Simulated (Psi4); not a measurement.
C2H5S (SMILES [CH2-]CS), charge -1, singlet, at the geometry of the source list (a gas-phase anion, which may not be bound at this level).

The Psi4 input:
```
memory 2 GB

molecule mol {
-1 1
  C     1.291493    0.270030    0.000000
  C    -0.222850    0.417030    0.000000
  S    -0.978918   -1.240666    0.000000
  H    -2.258196   -0.837120    0.000000
  H    -0.547820    0.967100    0.885793
  H    -0.547820    0.967100   -0.885793
  H     1.632054   -0.271737    0.885494
  H     1.632054   -0.271737   -0.885494
}

set basis 6-31g**
set reference rks

energy('pbe0')
print_variables()
```

**Question.** Give the number of basis functions at the level PBE0/6-31G** in Psi4.

**Answer.** 74

**Question.** What total energy does PBE0/6-31G** give?

**Answer.** -477.0725 Eh

**Question.** Give the nuclear repulsion energy at the level PBE0/6-31G**.

**Answer.** 99.8523 Eh

A gas-phase anion may not be bound at this level; its values then depend on the basis.
